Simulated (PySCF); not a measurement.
C₂H₉NSn. Atoms are numbered in the order given.

```xyz
13

Sn     0.8208    -0.0069     0.0000
N     -1.2317     0.2847     0.0000
C     -1.9541    -0.0557     1.2090
C     -1.9541    -0.0557    -1.2090
H      1.2838    -1.6881     0.0000
H      1.3845     0.7632     1.4387
H      1.3845     0.7632    -1.4387
H     -2.9346     0.4777     1.2328
H     -2.1857    -1.1486     1.3228
H     -1.3902     0.2628     2.1107
H     -2.1857    -1.1486    -1.3228
H     -2.9346     0.4777    -1.2328
H     -1.3902     0.2628    -2.1107
```
Charge 0, spin multiplicity 1.

Geometry: PBE-D3(BJ)/def2-SVP. The structure was generated by enumeration; whether it is a known compound was not checked. The def2 effective core potentials stand for the cores of Sn; spin–orbit coupling is left out.

Level of theory: PySCF with PBE-D3(BJ)/def2-SVP.

Frequencies are harmonic and unscaled.

Computed harmonic wavenumbers and intensities:
```tsv
mode	ν (cm⁻¹)	IR (km/mol)	moving atoms (share of kinetic energy)
1	102	0.1	H 90 %, C 10 %
2	149	1.9	H 52 %, N 33 %, C 12 %
3	207	0.1	C 45 %, H 36 %, N 16 %
4	257	0.1	H 98 %
5	262	1.4	H 80 %, N 11 %
6	298	7.0	C 43 %, H 29 %, Sn 15 %, N 12 %
7	461	54.6	H 87 %, N 10 %
8	481	38.1	H 88 %
9	512	13.0	N 37 %, C 29 %, H 27 %
10	654	145.7	H 98 %
11	682	132.6	H 98 %
12	687	48.7	H 99 %
13	966	67.1	C 45 %, H 30 %, N 25 %
14	1050	1.5	H 73 %, C 25 %
15	1077	1.8	H 80 %, C 20 %
16	1117	2.2	H 69 %, C 20 %, N 11 %
17	1211	68.3	N 58 %, C 32 %, H 10 %
18	1217	5.7	H 45 %, N 30 %, C 25 %
19	1376	0.5	H 88 %, C 11 %
20	1391	5.8	H 91 %, C 8 %
21	1395	8.1	H 96 %
22	1412	26.6	H 88 %, C 12 %
23	1429	18.7	H 96 %
24	1446	2.8	H 96 %
25	1788	196.4	H 99 %
26	1858	108.8	H 99 %
27	1875	164.5	H 99 %
28	2842	72.0	H 95 %
29	2847	187.2	H 95 %
30	2929	110.7	H 93 %
31	2935	9.8	H 92 %
32	3025	18.5	H 91 %, C 9 %
33	3026	19.3	H 91 %, C 9 %
```
